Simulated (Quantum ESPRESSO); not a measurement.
# CdS1-xSex: energy of mixing

What does it cost to mix the two end members?

Calculated with Quantum ESPRESSO 7.5, PBEsol, GBRV 1.5 ultrasoft potentials, cutoff 680 eV, Fermi–Dirac smearing 0.02 eV, k-mesh 4×4×4, no spin polarisation, no spin-orbit coupling.

Each composition is one ordered cell of the wurtzite structure with 8 sites to fill (x is the share of Se on the S sites), chosen so that its near-neighbour pairs are as close to random as the cell allows, with cell and atoms relaxed. The cell at x = 0.125: a = 8.2857 Å, b = 8.2857 Å, c = 6.7481 Å, α = 90.00°, β = 90.00°, γ = 120.00°.

```
    x   formula  space group  mixing energy for each mixed site (meV)
    0       CdS       P6_3mc                                      0.0
0.125   Cd8SeS7         P3m1                                      4.4
 0.25   Cd4SeS3           Pm                                      8.3
0.375  Cd8Se3S5           Cm                                      9.4
  0.5    Cd2SeS           Cm                                      9.9
0.625  Cd8Se5S3           Cm                                      9.1
 0.75   Cd4Se3S           Pm                                      7.9
    1      CdSe       P6_3mc                                      0.0
```

**Question.** Fit the trend and give the value at x = 0.875, a row left out above.

The law is y = (1 − x) y0 + x y1 − b x(1 − x). With w = x(1 − x) and δ the distance of each inner row from the straight line, b = −Σδw/Σw².

| x | w | δ |
| --- | --- | --- |
| 0.125 | 0.1094 | 4.4 |
| 0.25 | 0.1875 | 8.3 |
| 0.375 | 0.2344 | 9.4 |
| 0.5 | 0.2500 | 9.9 |
| 0.625 | 0.2344 | 9.1 |
| 0.75 | 0.1875 | 7.9 |

Σδw = 10.33 and Σw² = 0.2546, so b = −41 meV. At x = 0.875 the law gives 4.4 meV. The run itself gives 4.0 meV, so the estimate misses by 0.4 meV; the fitted rows themselves lie up to 0.7 meV off the law.

The interaction parameter of a regular solution is Ω = −b = 41 meV for each mixed site. It is positive, and Ω/2k_B = 235 K is the top of the miscibility gap in that model, a rough figure that leaves out vibrations, ordering and substrate strain.

One small ordered cell stands for each composition, so a random alloy may differ.

Wall times in the study that this comes from, which may hold more runs than are used here (Quantum ESPRESSO's pw.x, PBEsol, 16 atoms, k-mesh 4×4×4, cutoff 680.3 eV), on shared hosts:

| run | formula | hardware | wall time |
| --- | --- | --- | --- |
| cell relaxation, bands at fixed density and linear response | CdS | 8 MPI ranks of Arm Neoverse V1 | 64 min |
| cell relaxation, bands at fixed density and linear response | Cd8SeS7 | 8 MPI ranks of Arm Neoverse V1 | 88 min |
| cell relaxation, bands at fixed density and linear response | Cd4SeS3 | 8 MPI ranks of Arm Neoverse V1 | 1.9 h |
| cell relaxation and bands at fixed density | Cd8Se3S5 | 8 MPI ranks of Arm Neoverse V1 | 75 min |
| cell relaxation and bands at fixed density | Cd2SeS | 8 MPI ranks of Arm Neoverse V1 | 67 min |
| cell relaxation and bands at fixed density | Cd8Se5S3 | 8 MPI ranks of Arm Neoverse V2 | 60 min |
| cell relaxation and bands at fixed density | Cd4Se3S | 8 MPI ranks of Arm Neoverse V2 | 63 min |
| cell relaxation, bands at fixed density and linear response | Cd8Se7S | 8 MPI ranks of Arm Neoverse V1 | 1.9 h |
| cell relaxation, bands at fixed density and linear response | CdSe | 8 MPI ranks of Arm Neoverse V1 | 73 min |

[Logs are printed without paths, hosts, clocks, repeated set-up lines and the standing remarks that a program may print on its own settings, such as how far it seeks lower states.]
